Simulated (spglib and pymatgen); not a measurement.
```
CELL_PARAMETERS angstrom
      0.00000     5.66304     5.66304
      5.66304     0.00000     5.66304
      5.66304     5.66304     0.00000
ATOMIC_POSITIONS crystal
  Nb 0.70353 0.29647 0.29647
  Nb 0.29647 0.70353 0.70353
  Nb 0.29647 0.70353 0.29647
  Nb 0.70353 0.29647 0.70353
  Nb 0.29647 0.29647 0.70353
  Nb 0.70353 0.70353 0.29647
  Co 0.11979 0.11979 0.64063
  Co 0.88021 0.88021 0.35937
  Co 0.88021 0.35937 0.88021
  Co 0.11979 0.64063 0.11979
  Co 0.11979 0.11979 0.11979
  Co 0.88021 0.88021 0.88021
  Co 0.35937 0.88021 0.88021
  Co 0.64063 0.11979 0.11979
  Co 0.66755 0.99735 0.66755
  Co 0.33245 0.00265 0.33245
  Co 0.33245 0.33245 0.33245
  Co 0.66755 0.66755 0.66755
  Co 0.99735 0.66755 0.66755
  Co 0.00265 0.33245 0.33245
  Co 0.33245 0.33245 0.00265
  Co 0.66755 0.66755 0.99735
  Ge 0.00000 0.50000 0.00000
  Ge 0.50000 0.00000 0.00000
  Ge 0.50000 0.00000 0.50000
  Ge 0.00000 0.50000 0.50000
  Ge 0.00000 0.00000 0.50000
  Ge 0.50000 0.50000 0.00000
  Ge 0.00000 0.00000 0.00000
```

Q: Write the same structure as an XYZ file.

A: 
```xyz
29
Lattice="0.0000 5.6630 5.6630 5.6630 0.0000 5.6630 5.6630 5.6630 0.0000" Properties=species:S:1:pos:R:3 pbc="T T T"
Nb     3.3578     5.6630     5.6630
Nb     7.9682     5.6630     5.6630
Nb     5.6630     3.3578     5.6630
Nb     5.6630     7.9682     5.6630
Nb     5.6630     5.6630     3.3578
Nb     5.6630     5.6630     7.9682
Co     4.3063     4.3063     1.3568
Co     7.0198     7.0198     9.9693
Co     7.0198     9.9693     7.0198
Co     4.3063     1.3568     4.3063
Co     1.3568     1.3568     1.3568
Co     9.9693     9.9693     9.9693
Co     9.9693     7.0198     7.0198
Co     1.3568     4.3063     4.3063
Co     9.4284     7.5607     9.4284
Co     1.8977     3.7654     1.8977
Co     3.7654     3.7654     3.7654
Co     7.5607     7.5607     7.5607
Co     7.5607     9.4284     9.4284
Co     3.7654     1.8977     1.8977
Co     1.8977     1.8977     3.7654
Co     9.4284     9.4284     7.5607
Ge     2.8315     0.0000     2.8315
Ge     0.0000     2.8315     2.8315
Ge     2.8315     5.6630     2.8315
Ge     5.6630     2.8315     2.8315
Ge     2.8315     2.8315     0.0000
Ge     2.8315     2.8315     5.6630
Ge     0.0000     0.0000     0.0000
```

Structure: Materials Project mp-580140, relaxed with DFT. Analysis: spglib and pymatgen, 0.01 Å.
